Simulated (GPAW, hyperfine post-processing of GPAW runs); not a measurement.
# Reading the 43Ca spectrum of CaMn3O4

Calculated values: DFT, revPBE+U, plane-wave PAW, GPAW setups, collinear spin, scalar-relativistic (GPAW), contact and point-dipole shifts scaled to 330 K with Θ = 0 K (a pure Curie law); spin-only moments, above the ordering temperature.

```cif
data_structure
_symmetry_space_group_name_H-M 'P 1'
_symmetry_Int_Tables_number 1
_cell_length_a 3.2746
_cell_length_b 3.2746
_cell_length_c 9.1021
_cell_angle_alpha 90.000
_cell_angle_beta 90.000
_cell_angle_gamma 90.000
_cell_volume 97.60
loop_
_atom_site_label
_atom_site_type_symbol
_atom_site_fract_x
_atom_site_fract_y
_atom_site_fract_z
_atom_site_occupancy
Mn1 Mn 0.50000 0.50000 0.25774 1
Mn2 Mn 0.00000 0.00000 0.50000 1
Mn3 Mn 0.50000 0.50000 0.74226 1
Ca4 Ca 0.00000 0.00000 0.00000 1
O5 O 0.50000 0.50000 0.50000 1
O6 O 0.00000 0.00000 0.74018 1
O7 O 0.50000 0.50000 0.00000 1
O8 O 0.00000 0.00000 0.25982 1
```

43Ca MAS at 9.4 T (27.0 MHz), 40 kHz, 330 K; contact and dipolar shift alone, no orbital or quadrupolar part; lines under 1.5 % of the strongest are left out. NMR lines, with heights relative to the strongest:

| position (ppm) | intensity |
| --- | --- |
| -3168.1 | 1.7 |
| -1684.9 | 13 |
| -201.6 | 93 |
| 1281.6 | 100 |
| 2764.9 | 37 |
| 4248.1 | 31 |
| 5731.4 | 6.2 |
| 7214.6 | 1.5 |

**Question.** Which lines are isotropic ones rather than spinning sidebands, and which Ca atoms give them?

Sidebands are spaced by 1483 ppm (the spinning rate over the resonance of 27.0 MHz). An isotropic line need not be the tallest: it is the area-weighted centre of its own family of sidebands, and the one that stays put when the rate is changed. Isotropic shifts: 1282 ppm for atom 4 (10 Mn through links of 90° (16) and 180° (2)), reduced anisotropy 3999 ppm.

Wall times in the study that this comes from, which may hold more runs than are used here (GPAW, SCF, CaMn3O4, 8 atoms, k-mesh 6×6×2), all on 4 MPI ranks of Arm Neoverse V1, shared host:

| level | cutoff | runs | wall time |
| --- | --- | --- | --- |
| revPBE+U, spin-polarised | 500 eV | 5 | 48 to 53 s each |
| revPBE, spin-polarised | 500 eV | 1 | 53 s |
| LDA+U, spin-polarised | 500 eV | 1 | 49 s |
| revPBE+U, spin-polarised | 650 eV | 1 | 65 s |

[Logs are printed without paths, hosts, clocks, repeated set-up lines and the standing remarks that a program may print on its own settings, such as how far it seeks lower states.]

[Hosts, paths, dates, database ids (printed as entryN), source tags and the programs' standing remarks are cut or masked in the printed files.]
